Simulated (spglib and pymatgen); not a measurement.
```cif
data_Ni2O12Ta4
_chemical_formula_sum 'Ta4 Ni2 O12'
_space_group_name_H-M_alt 'P42/mnm'
_space_group_IT_number 136
_space_group_name_Hall '-P 4n 2n'
_cell_length_a 4.73005
_cell_length_b 4.73005
_cell_length_c 9.09468
_cell_angle_alpha 90.000
_cell_angle_beta 90.000
_cell_angle_gamma 90.000
loop_
_atom_site_label
_atom_site_type_symbol
_atom_site_symmetry_multiplicity
_atom_site_Wyckoff_symbol
_atom_site_fract_x
_atom_site_fract_y
_atom_site_fract_z
_atom_site_occupancy
Ta1 Ta 4 e 0.00000 0.00000 0.33122 1
Ni1 Ni 2 a 0.00000 0.00000 0.00000 1
O1 O 4 f 0.30887 0.30887 0.00000 1
O2 O 8 j 0.29763 0.29763 0.32658 1
```

With the formal charges Ta +5, Ni +2, O -2, give the electrostatic site potentials and the Ewald energy per formula unit.

Ewald energy -437.47 eV per Ta2NiO6 (-42209 kJ/mol). Potentials: Ta (4e) -51.30 V, Ni (2a) -27.77 V, O (4f) 25.15 V, O (8j) 25.73 V (zero of potential: the cell average). This is the point-charge term alone, without repulsion, polarisation or covalency.

Coordinates from mp-32308 of the Materials Project (computed, not measured). Analysis: spglib and pymatgen, 0.01 Å.
